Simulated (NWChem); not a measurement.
A series in which one site is exchanged, each optimised at PBE0/def2-SVP with NWChem, gas phase unless a solvent is named. For some, no frequency run checked for a minimum. def2 effective core potentials on I; no spin-orbit coupling.

A: [CH3][Al]([Cl])[I] (CH3AlClI; site = Cl)
B: [CH3][Al]([I])[I] (CH₃AlI₂; site = I)
C: [CH3][Al]([F])[I] (CH3AlFI; site = F)
D: [AlH]([CH3])[I] (CH4AlI; site = H)

Question: Rank them by orbital gap (eV), PBE0/def2-SVP, lowest first.

Answer: D (5.97), B (6.06), A (6.58), C (6.95)
